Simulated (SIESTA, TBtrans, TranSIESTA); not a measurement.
# Guests and defects between Al chains

With the same Al chains as leads, which guests or defects pass current best?

Set-up. SIESTA 5.4.2 with TranSIESTA and TBtrans: numerical atomic orbitals, PseudoDojo norm-conserving files converted to PSML, energy shift 0.01 Ry unless named, half-infinite leads by self-energies, 300 K. The conductance is the thermal mean of T(E) in units of G0 = 2e²/h for one cell. All rows: PBE, DZP, open boundaries.

Results:

| row | bridge | relaxed | distance between chain ends (Å) | G (G0) | thermopower (µV/K) |
| --- | --- | --- | --- | --- | --- |
| 1 | N2 | yes | 4.7 | 1.62 | 1.64 |
| 2 | 3 Zr atoms in an Al chain | yes | 10.0 | 1.56 | −2.77 |
| 3 | C4 chain | yes | 7.5 | 1.41 | −2.56 |
| 4 | an H atom on top of one atom | yes | 4.7 | 1.30 | 0.513 |
| 5 | one bond drawn out by 0.8 Å | no | 3.2 | 1.26 | 0.934 |
| 6 | an N atom on top of one atom | no | 4.8 | 0.935 | 3.41 |
| 7 | one N atom in line | yes | 3.4 | 0.523 | 1.51 |
| 8 | one O atom in line | yes | 3.4 | 0.409 | 8.71 |
| 9 | O2 | no | 4.6 | 0.385 | 9.64 |
| 10 | H2 | yes | 4.2 | 0.229 | 2.71 |
| 11 | an O atom bridging one bond | yes | 2.4 | 0.00953 | 36.8 |

**Reading.** The conductance runs from 1.62 G0 (N2) to 0.00953 G0 (an O atom bridging one bond), a factor of 170; the bare chain has 2.00 channels at its Fermi level. 5 of the 11 pass over half of those channels and 1 under 2 %.

Caveats: Evenly spaced chains of single atoms are idealised leads; no spin-orbit coupling. Where a guest sits on top of or beside the chain, the chain is unbroken and the distance spans its own bonds. No row is spin-polarised, though low-coordinated Zr can carry moments. Lone O2, N, B, C or O guests can be open-shell. Some rows are relaxed and some keep typed bond lengths, so part of the order can come from that difference. Of the 420 sessions of this class, the number left out whole is 136, for an early edition of the runs, faulty files, no convergence, a gapped lead or one at a band edge, G over 15 % from T(E_F), a Fermi level near vacuum, forces over 9 eV/Å or a relaxation far from its end, over 0.1 electron out of balance, couplings past the next layer or a poor join to the electrodes, a rerun that disagreed, or no guest. 63 sessions, partly the same, have records that are kept apart from joined tables.

Measured cost of this study's runs, whether or not they are used above (PBE, basis DZP), on shared hosts:

| program | run | formula | atoms | k-mesh | transverse mesh | hardware | runs | wall time |
| --- | --- | --- | --- | --- | --- | --- | --- | --- |
| SIESTA | relaxation | Al6N | 14 | 1×1×3 | – | 1 thread of Intel Xeon Platinum 8488C (Sapphire Rapids) | 1 | 20 min |
| SIESTA | SCF | Al | 4 | 1×1×2 | 1×1 | 1 thread of Intel Xeon Platinum 8488C (Sapphire Rapids) | 1 | 20 s |
| TranSIESTA | SCF | Al6N | 14 | 1×1×2 | 1×1 | 1 thread of Intel Xeon Platinum 8488C (Sapphire Rapids) | 1 | 2 min |
| TBtrans | transmission | Al6N | 14 | 1×1×2 | 1×1 | 1 thread of Intel Xeon Platinum 8488C (Sapphire Rapids) | 1 | 4.6 s |
| SIESTA | relaxation | ZrAl4 | 15 | 1×1×3 | – | 4 MPI ranks of Arm Neoverse V2 | 1 | 2.1 min |
| SIESTA | SCF | Al | 4 | 1×1×2 | 1×1 | 4 MPI ranks of Arm Neoverse V2 | 1 | 3.7 s |
| TranSIESTA | SCF | ZrAl4 | 15 | 1×1×2 | 1×1 | 4 MPI ranks of Arm Neoverse V2 | 1 | 48 s |
| TBtrans | transmission | ZrAl4 | 15 | 1×1×2 | 1×1 | 4 MPI ranks of Arm Neoverse V2 | 1 | 1.2 s |
| SIESTA | relaxation | Al3C | 16 | 1×1×3 | – | 2 MPI ranks of AMD EPYC 7R13 (Zen 3) | 1 | 3.5 min |
| SIESTA | SCF | Al | 4 | 1×1×2 | 1×1 | 2 MPI ranks of AMD EPYC 7R13 (Zen 3) | 1 | 6.7 s |
| TranSIESTA | SCF | Al3C | 16 | 1×1×2 | 1×1 | 2 MPI ranks of AMD EPYC 7R13 (Zen 3) | 1 | 63 s |
| TBtrans | transmission | Al3C | 16 | 1×1×2 | 1×1 | 2 MPI ranks of AMD EPYC 7R13 (Zen 3) | 1 | 1.9 s |
| SIESTA | relaxation | Al13H | 14 | 1×1×3 | – | 2 MPI ranks of Intel Xeon Platinum 8559C (Emerald Rapids) | 1 | 12 min |
| SIESTA | SCF | Al | 4 | 1×1×2 | 1×1 | 2 MPI ranks of Intel Xeon Platinum 8559C (Emerald Rapids) | 1 | 5.6 s |
| TranSIESTA | SCF | Al13H | 14 | 1×1×2 | 1×1 | 2 MPI ranks of Intel Xeon Platinum 8559C (Emerald Rapids) | 1 | 44 s |
| TBtrans | transmission | Al13H | 14 | 1×1×2 | 1×1 | 2 MPI ranks of Intel Xeon Platinum 8559C (Emerald Rapids) | 1 | 1.8 s |
| SIESTA | SCF | Al | 4 | 1×1×2 | 1×1 | 1 thread of Intel Xeon Platinum 8259CL at 2.50GHz (Skylake/Cascade Lake) | 2 | 21 to 26 s each |
| TranSIESTA | SCF | Al; Al12N | 12 to 13 | 1×1×2 | 1×1 | 1 thread of Intel Xeon Platinum 8259CL at 2.50GHz (Skylake/Cascade Lake) | 2 | 2.4 to 2.9 min each |
| TBtrans | transmission | Al; Al12N | 12 to 13 | 1×1×2 | 1×1 | 1 thread of Intel Xeon Platinum 8259CL at 2.50GHz (Skylake/Cascade Lake) | 2 | 5.2 to 5.3 s each |
| SIESTA | SCF | Al | 4 | 1×1×2 | 1×1 | 2 MPI ranks of Arm Neoverse V1 | 3 | 7.3 to 7.4 s each |
| TranSIESTA | SCF | Al13N; Al6O; Al12O | 13 to 14 | 1×1×2 | 1×1 | 2 MPI ranks of Arm Neoverse V1 | 3 | 61 to 77 s each |
| TBtrans | transmission | Al13N; Al6O; Al12O | 13 to 14 | 1×1×2 | 1×1 | 2 MPI ranks of Arm Neoverse V1 | 3 | 1.9 to 2.1 s each |
| SIESTA | relaxation | Al12N | 13 | 1×1×4 | – | 1 thread of Intel Xeon Platinum 8259CL at 2.50GHz (Skylake/Cascade Lake) | 1 | 7.6 min |
| SIESTA | relaxation | Al12O; Al6H | 13 to 14 | 1×1×3 to 1×1×4 | – | 2 MPI ranks of Intel Xeon Platinum 8375C at 2.90GHz (Ice Lake) | 2 | 2.3 to 3.8 min each |
| SIESTA | SCF | Al | 4 | 1×1×2 | 1×1 | 2 MPI ranks of Intel Xeon Platinum 8375C at 2.90GHz (Ice Lake) | 2 | 7.8 to 8 s each |
| TranSIESTA | SCF | Al12O; Al6H | 13 to 14 | 1×1×2 | 1×1 | 2 MPI ranks of Intel Xeon Platinum 8375C at 2.90GHz (Ice Lake) | 2 | 58 to 64 s each |
| TBtrans | transmission | Al12O; Al6H | 13 to 14 | 1×1×2 | 1×1 | 2 MPI ranks of Intel Xeon Platinum 8375C at 2.90GHz (Ice Lake) | 2 | 1.6 to 2.7 s each |
| SIESTA | relaxation | Al12O | 13 | 1×1×4 | – | 2 MPI ranks of Arm Neoverse V1 | 1 | 17 min |

Each time is that of one step. Some steps read the files of earlier runs, which need not all be listed here.
